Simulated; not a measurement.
Band structure of Co3Ni (P6_3/mmc, 8 atoms in the cell).

```xyz
8
Lattice="4.9459 0.0000 0.0000 -2.4729 4.2833 0.0000 0.0000 0.0000 4.0001" Properties=species:S:1:pos:R:3 pbc="T T T"
Co     0.0000     1.4135     1.0000
Co     2.4729     2.8697     3.0001
Co     3.7217     0.7068     3.0001
Co    -1.2488     3.5765     1.0000
Co     1.2488     3.5765     1.0000
Co     1.2241     0.7068     3.0001
Ni     2.4729     1.4278     1.0000
Ni     0.0000     2.8555     3.0001
```
Moments meant for the start (each program seeds them in its own way; μB, in the order of the atoms Co Co Co Co Co Co Ni Ni): 3.0 3.0 3.0 3.0 3.0 3.0 2.0 2.0.

Method: LDA (PW92), PAW files made with PBE (plane waves).

Settings: kpoints.mp_grid.grid = 4 4 5; hamiltonian.xc = lda; hamiltonian.pseudopotentials = {kind: paw} (the program's default PAW files); magnetization.spin_polarized = true; scf.occupations.method = fermi_dirac; scf.occupations.width = 0.1 eV; kpoints.band_path.npoints = 8.

The starting cell comes from a database of computed structures (which also holds hypothetical and non-ambient phases and stackings), without a prior relaxation at this level. The magnetic order is the one reached from the typed start; others were not searched systematically.

Levels in eV from the Fermi level, bands 71 to 78 of the first spin channel:
```tsv
point	71	72	73	74	75	76	77	78
Γ	-0.54	-0.47	-0.44	-0.28	1.19	1.29	1.29	3.17
M	-0.70	-0.63	-0.58	-0.58	0.95	1.10	4.27	4.39
K	-0.90	-0.80	-0.68	-0.68	-0.61	4.45	5.21	5.22
A	-0.59	-0.59	-0.51	-0.51	1.46	1.46	1.46	1.46
L	-0.55	-0.55	-0.48	-0.48	-0.39	-0.39	2.34	2.34
H	-0.71	-0.71	-0.19	-0.19	-0.16	-0.16	-0.06	-0.06
```

Bands cross the Fermi level along this path, so the cell is metallic at this level.

The net moment of the cell came out as 11.15 μB.

Keys are those of the program.
